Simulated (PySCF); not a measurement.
Gas-phase reaction: TiCl4 + 2 F2 = TiF4 + 4 Cl

Computed with PySCF and rigid-rotor harmonic-oscillator thermochemistry at 1 bar. † marks an energy on the PBE0/def2-TZVP geometry and frequencies; other levels use their own. MP2 freezes the core. 6-31G* has spherical d functions here. Open shells (unrestricted): Cl (multiplicity 2); the rest are closed-shell singlets. Spin-orbit splitting is ignored; it lowers the true energy and changes the entropy of Cl. B3LYP is the form with VWN-RPA correlation. MP2 isn't extrapolated to the basis-set limit.

```json
[
 {"level": "B3LYP/6-31G*", "ΔH°(298 K), kJ": "-403"},
 {"level": "HF/6-31G*", "ΔH°(298 K), kJ": "-839"},
 {"level": "MP2/def2-SVP†", "ΔH°(298 K), kJ": "[?]"},
 {"level": "PBE0/def2-QZVP†", "ΔH°(298 K), kJ": "[?]"},
 {"level": "ωB97X-V/def2-TZVP†", "ΔH°(298 K), kJ": "-332"}
]
```

Task: Fill in the missing entries.

Result: 
- MP2/def2-SVP†, ΔH°(298 K), kJ: -417
- PBE0/def2-QZVP†, ΔH°(298 K), kJ: -317
